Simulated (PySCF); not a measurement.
Gas-phase reaction: 3 Se(CH3)2 ⇌ 3 H2Se + C6H6 + 6 H

Method: PySCF energies plus ideal-gas RRHO corrections (1 bar). † marks an energy on the PBE0/def2-TZVP geometry and frequencies; other levels use their own. MP2 and CCSD(T) freeze the core. 6-31G* has spherical d functions here. Open shells (unrestricted): H (multiplicity 2); the rest are closed-shell singlets. B3LYP is the form with VWN-RPA correlation. Se: all electrons, no relativistic terms. MP2 isn't extrapolated to the basis-set limit. CCSD(T) isn't extrapolated to the basis-set limit.

| level | ΔH°(298 K), kJ |
|---|---|
| B3LYP/6-31G* | 1481 |
| CCSD(T)/def2-SVP† | ? |
| MP2/def2-SVP† | 1269 |
| MP2/def2-TZVPP† | ? |
| PBE/def2-SVP | 1371 |
| r2SCAN/def2-TZVP† | 1441 |
| LDA/def2-TZVP† | ? |

Task: Some entries are withheld; supply them.

Result: 
- CCSD(T)/def2-SVP†, ΔH°(298 K), kJ: 1330
- MP2/def2-TZVPP†, ΔH°(298 K), kJ: 1400
- LDA/def2-TZVP†, ΔH°(298 K), kJ: 1561
